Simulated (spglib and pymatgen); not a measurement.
Here is the system:

```cif
data_O12Rb8Zr4
_chemical_formula_sum 'Rb8 Zr4 O12'
_space_group_name_H-M_alt 'P 1'
_space_group_IT_number 1
_cell_length_a 5.90052
_cell_length_b 10.79378
_cell_length_c 7.36606
_cell_angle_alpha 90.000
_cell_angle_beta 90.000
_cell_angle_gamma 90.000
loop_
_space_group_symop_operation_xyz
  'x, y, z'
loop_
_atom_site_label
_atom_site_type_symbol
_atom_site_fract_x
_atom_site_fract_y
_atom_site_fract_z
_atom_site_occupancy
Rb1 Rb 0.24243 0.91298 0.60830 1
Rb2 Rb 0.75757 0.08702 0.39170 1
Rb3 Rb 0.25757 0.08702 0.10830 1
Rb4 Rb 0.74243 0.91298 0.89170 1
Rb5 Rb 0.74243 0.58702 0.89170 1
Rb6 Rb 0.25757 0.41298 0.10830 1
Rb7 Rb 0.75757 0.41298 0.39170 1
Rb8 Rb 0.24243 0.58702 0.60830 1
Zr1 Zr 0.23459 0.25000 0.66221 1
Zr2 Zr 0.76541 0.75000 0.33779 1
Zr3 Zr 0.26541 0.75000 0.16221 1
Zr4 Zr 0.73459 0.25000 0.83779 1
O1 O 0.00916 0.87421 0.24071 1
O2 O 0.99084 0.12579 0.75929 1
O3 O 0.49084 0.12579 0.74071 1
O4 O 0.50916 0.87421 0.25929 1
O5 O 0.50916 0.62579 0.25929 1
O6 O 0.49084 0.37421 0.74071 1
O7 O 0.99084 0.37421 0.75929 1
O8 O 0.00916 0.62579 0.24071 1
O9 O 0.20338 0.25000 0.40357 1
O10 O 0.79662 0.75000 0.59643 1
O11 O 0.29662 0.75000 0.90357 1
O12 O 0.70338 0.25000 0.09643 1
```

**Question.** Reduce this cell to its standard setting and name the space group.

**Answer.** Orthorhombic, point group mmm, Pearson symbol oP24; the primitive cell holds 24 atoms. Sites, in one of the equivalent choices of origin:

Space group Pnma (No. 62); a = 5.9005 Å, b = 10.7938 Å, c = 7.3661 Å, α = β = γ = 90.00°

```json
[
 {"atom": "Rb", "site": "8d", "symmetry": "1", "x": "0.2576", "y": "0.0870", "z": "0.1083"},
 {"atom": "Zr", "site": "4c", "symmetry": ".m.", "x": "0.2346", "y": "0.2500", "z": "0.6622"},
 {"atom": "O", "site": "8d", "symmetry": "1", "x": "0.0092", "y": "0.6258", "z": "0.2407"},
 {"atom": "O", "site": "4c", "symmetry": ".m.", "x": "0.2034", "y": "0.2500", "z": "0.4036"}
]
```

The structure is the DFT-relaxed one (GGA, GGA+U or r2SCAN) of Materials Project entry mp-1101461. Analysis: spglib and pymatgen, 0.01 Å.
